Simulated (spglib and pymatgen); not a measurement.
Simulated powder pattern, Cu Kα, λ = 1.54184 Å (kinematic, ideal powder, no thermal factors, no anomalous dispersion; the 14 strongest lines at most, above 1 %, up to 2θ = 90°):

```tsv
2θ (°)	I/Imax (%)
24.36	15
28.65	38
29.96	53
34.73	78
42.88	6.2
45.62	24
49.93	100
59.32	22
62.25	17
69.93	6.7
73.29	15
80.50	5.4
81.14	8.8
83.72	21
```

Q: Which structure gives this pattern?
(A) CrCu(PSe3)2, C2 (No. 5), a = 6.2565 Å, b = 10.8289 Å, c = 7.1631 Å, α = γ = 90.00°, β = 106.33°
(B) Cr4CuNiSe8, F-43m (No. 216), a = b = c = 10.3333 Å, α = β = γ = 90.00°
(C) AlCr4CuSe8, F-43m (No. 216), a = b = c = 10.4864 Å, α = β = γ = 90.00°
(D) Cr4GaCuSe8, F-43m (No. 216), a = b = c = 10.5619 Å, α = β = γ = 90.00°

A: B, Cr4CuNiSe8, F-43m (No. 216), a = b = c = 10.3333 Å, α = β = γ = 90.00°

Other candidates: Cr4GaCuSe8, DFT-relaxed, Materials Project mp-1226304; CrCu(PSe3)2, DFT-relaxed, Materials Project mp-1226296; AlCr4CuSe8, DFT-relaxed, Materials Project mp-1229004.

Structure: Materials Project mp-1226405, relaxed with DFT. Analysis: spglib and pymatgen, 0.01 Å.
